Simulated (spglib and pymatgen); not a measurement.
Space group P2₁3 (No. 198); a = 4.5037 Å, b = 4.5037 Å, c = 4.5037 Å, α = 90.00°, β = 90.00°, γ = 90.00°

| atom | site | symmetry | x | y | z |
|---|---|---|---|---|---|
| Si | 4a | .3. | 0.8468 | 0.8468 | 0.8468 |
| Ni | 4a | .3. | 0.1495 | 0.1495 | 0.1495 |

Which lines does a powder of this crystal give with Ag Kα radiation (λ = 0.560885 Å)?

Simulated powder pattern, Ag Kα, λ = 0.560885 Å (kinematic, ideal powder, no thermal factors, no anomalous dispersion; the 30 strongest lines at most, above 1 %, up to 2θ = 30°):

```csv
2θ (°),d (Å),I/Imax (%),hkl
10.10,3.185,18,(110)
12.38,2.600,17,(111)
14.31,2.252,11,(200)
16.01,2.014,100,(210)+(201)
17.55,1.839,49,(211)
21.53,1.501,8.0,(221)
22.71,1.424,4.6,(301)+(310)
23.84,1.358,10,(311)
24.91,1.300,3.0,(222)
25.95,1.249,6.5,(320)+(302)
26.95,1.204,34,(312)+(321)
28.85,1.126,7.5,(400)
29.75,1.092,5.9,(410)+(322)
```

Structure: Materials Project mp-1095177, relaxed with DFT. By spglib and pymatgen, symprec 0.01 Å.
